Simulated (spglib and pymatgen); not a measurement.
Y6IrI10 structure problem

```
Y6IrI10
1.0
    7.70758     0.00000     0.00000
   -2.44202     9.31632     0.00000
   -1.18147    -3.31125     9.07632
Y Ir I
6 1 10
Cartesian
 -0.10306  -2.10889   6.86079
  4.18715   8.11397   2.21553
  6.68192   2.32653   0.74244
 -2.59783   3.67855   8.33388
  2.21157   0.61989   1.51847
  1.87252   5.38519   7.55785
  0.00000   0.00000   0.00000
  1.27288   3.31833   2.48510
  2.81121   2.68674   6.59123
  1.25901  -0.70952   4.21504
  2.82508   6.71460   4.86128
 -1.19683   0.76503   7.44349
  5.28092   5.24005   1.63283
  1.39075   7.26421   0.83684
  2.69334  -1.25914   8.23949
  4.98337   1.27581   3.17308
 -0.89928   4.72926   5.90324
```

### Question
Compute the reciprocal basis b1, b2, b3 (a_i·b_j = 2π δ_ij).

### Answer
rows in 1/Å:
```
0.8152  0.2137  0.1841
0.0000  0.6744  0.2460
0.0000  0.0000  0.6923
```

Zone volume 0.3806 Å⁻³.

### Question
Reduce the Γ-centred 3×3×3 Monkhorst–Pack mesh by symmetry and time reversal: how many points are left?

### Answer
14 of 27.

Structure: Materials Project mp-28864, relaxed with DFT. Worked out with spglib and pymatgen to 0.01 Å.
